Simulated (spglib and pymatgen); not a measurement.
```cif
data_Cs2Ho2O4
_chemical_formula_sum 'Cs2 Ho2 O4'
_space_group_name_H-M_alt 'P63/mmc'
_space_group_IT_number 194
_space_group_name_Hall '-P 6c 2c'
_cell_length_a 3.51147
_cell_length_b 3.51147
_cell_length_c 13.65629
_cell_angle_alpha 90.000
_cell_angle_beta 90.000
_cell_angle_gamma 120.000
loop_
_atom_site_label
_atom_site_type_symbol
_atom_site_symmetry_multiplicity
_atom_site_Wyckoff_symbol
_atom_site_fract_x
_atom_site_fract_y
_atom_site_fract_z
_atom_site_occupancy
Cs1 Cs 2 d 0.66667 0.33333 0.25000 1
Ho1 Ho 2 a 0.00000 0.00000 0.00000 1
O1 O 4 f 0.33333 0.66667 0.08172 1
```

Q: What layers does a cut along (101) meet, and what is the surface unit cell?

A: Surface mesh 3.511 Å × 14.101 Å, angle 97.2°, area 49.13 Å². The stacking repeats (up to a lateral shift) every 2.968 Å. Layers (atoms within 0.1 Å grouped), per mesh:

```tsv
layer	height (Å)	atoms	formal charge	gap to next (Å)
1	0.00	O	-2	0.25
2	0.25	Ho	+3	0.25
3	0.50	O	-2	0.49
4	1.00	O	-2	0.49
5	1.49	Cs	+1	0.25
6	1.74	Ho	+3	0.25
7	1.98	Cs	+1	0.49
8	2.47	O	-2	0.49
```

With formal charges Cs +1, Ho +3, O -2: every repeat unit of whole layers carries a dipole, Tasker type III (polar); the ideal cut needs charge compensation.

The structure is the DFT-relaxed one (GGA, GGA+U or r2SCAN) of Materials Project entry mp-754154. By spglib and pymatgen, symprec 0.01 Å.
